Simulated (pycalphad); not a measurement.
Source of the numbers: pycalphad with the COST 507 light-alloy database (1999); pressure 1 atm. The database dates from 1999; later assessments differ in places, in temperatures and in the compounds included.

## Al-7.36Sn-0.69Zn (at.%): equilibrium cooling sequence

```
T (K)             phases above             phases below
-----  -----------------------  -----------------------
894.6                   liquid             fcc + liquid
498.0             fcc + liquid  bct (Sn) + fcc + liquid
497.1  bct (Sn) + fcc + liquid           bct (Sn) + fcc
```

Changes were sought between steps of 40 K, so a narrower field can be missed.
